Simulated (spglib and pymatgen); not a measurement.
Nb$_{6}$Co$_{7}$ in R-3m

Space group R-3m, hexagonal axes (No. 166); a = b = 4.898 Å, c = 26.177 Å, α = β = 90.00°, γ = 120.00°

```tsv
atom	site	symmetry	x	y	z
Nb	6c	3m	0.0000	0.0000	0.1654
Nb	6c	3m	0.0000	0.0000	0.3438
Nb	6c	3m	0.0000	0.0000	0.4489
Co	3a	-3m	0.0000	0.0000	0.0000
Co	18h	.m	0.3304	0.1652	0.0760
```

Problem. Expand the sites to the full conventional cell.

Solution. 39 atoms, in fractional coordinates:

| atom | x | y | z |
|---|---|---|---|
| Nb | 0.0000 | 0.0000 | 0.1654 |
| Nb | 0.0000 | 0.0000 | 0.8346 |
| Nb | 0.3333 | 0.6667 | 0.5013 |
| Nb | 0.3333 | 0.6667 | 0.8321 |
| Nb | 0.6667 | 0.3333 | 0.1679 |
| Nb | 0.6667 | 0.3333 | 0.4987 |
| Nb | 0.0000 | 0.0000 | 0.3438 |
| Nb | 0.0000 | 0.0000 | 0.6562 |
| Nb | 0.3333 | 0.6667 | 0.0105 |
| Nb | 0.3333 | 0.6667 | 0.3229 |
| Nb | 0.6667 | 0.3333 | 0.6771 |
| Nb | 0.6667 | 0.3333 | 0.9895 |
| Nb | 0.0000 | 0.0000 | 0.4489 |
| Nb | 0.0000 | 0.0000 | 0.5511 |
| Nb | 0.3333 | 0.6667 | 0.1156 |
| Nb | 0.3333 | 0.6667 | 0.2178 |
| Nb | 0.6667 | 0.3333 | 0.7822 |
| Nb | 0.6667 | 0.3333 | 0.8844 |
| Co | 0.0000 | 0.0000 | 0.0000 |
| Co | 0.3333 | 0.6667 | 0.6667 |
| Co | 0.6667 | 0.3333 | 0.3333 |
| Co | 0.0029 | 0.5015 | 0.5907 |
| Co | 0.1652 | 0.3304 | 0.9240 |
| Co | 0.1652 | 0.8348 | 0.9240 |
| Co | 0.1681 | 0.3363 | 0.7427 |
| Co | 0.1681 | 0.8319 | 0.7427 |
| Co | 0.3304 | 0.1652 | 0.0760 |
| Co | 0.3363 | 0.1681 | 0.2573 |
| Co | 0.4985 | 0.5015 | 0.5907 |
| Co | 0.4985 | 0.9971 | 0.5907 |
| Co | 0.5015 | 0.0029 | 0.4093 |
| Co | 0.5015 | 0.4985 | 0.4093 |
| Co | 0.6637 | 0.8319 | 0.7427 |
| Co | 0.6696 | 0.8348 | 0.9240 |
| Co | 0.8319 | 0.1681 | 0.2573 |
| Co | 0.8319 | 0.6637 | 0.2573 |
| Co | 0.8348 | 0.1652 | 0.0760 |
| Co | 0.8348 | 0.6696 | 0.0760 |
| Co | 0.9971 | 0.4985 | 0.4093 |

Coordinates from mp-7250 of the Materials Project (computed, not measured). (spglib and pymatgen; tolerance 0.01 Å.)
